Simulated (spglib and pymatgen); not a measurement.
Simulated powder pattern, Cu Kα, λ = 1.54184 Å (kinematic, ideal powder, no thermal factors, no anomalous dispersion; the 14 strongest lines at most, above 1 %, up to 2θ = 90°):

```tsv
2θ (°)	I/Imax (%)
24.54	79
26.21	46
27.88	49
36.21	34
43.20	94
47.29	100
50.31	16
51.24	73
52.20	22
65.97	20
74.52	18
79.23	13
82.17	34
85.18	15
```

Q: To which candidate does the pattern belong?
A. FeCo, Pm-3m (No. 221), a = b = c = 2.8390 Å, α = β = γ = 90.00°
B. Fe2Si, P-3m1 (No. 164), a = b = 3.8999 Å, c = 4.8174 Å, α = β = 90.00°, γ = 120.00°
C. Be5Fe, F-43m (No. 216), a = b = c = 5.8386 Å, α = β = γ = 90.00°
D. Be2Fe, P6₃/mmc (No. 194), a = b = 4.1883 Å, c = 6.7993 Å, α = β = 90.00°, γ = 120.00°

A: D, Be2Fe, P6₃/mmc (No. 194), a = b = 4.1883 Å, c = 6.7993 Å, α = β = 90.00°, γ = 120.00°

Other candidates: FeCo, DFT-relaxed, Materials Project mp-2090; Be5Fe, DFT-relaxed, Materials Project mp-1025010; Fe2Si, DFT-relaxed, Materials Project mp-22787.

The structure is the DFT-relaxed one (GGA, GGA+U or r2SCAN) of Materials Project entry mp-2225. (spglib and pymatgen; tolerance 0.01 Å.)
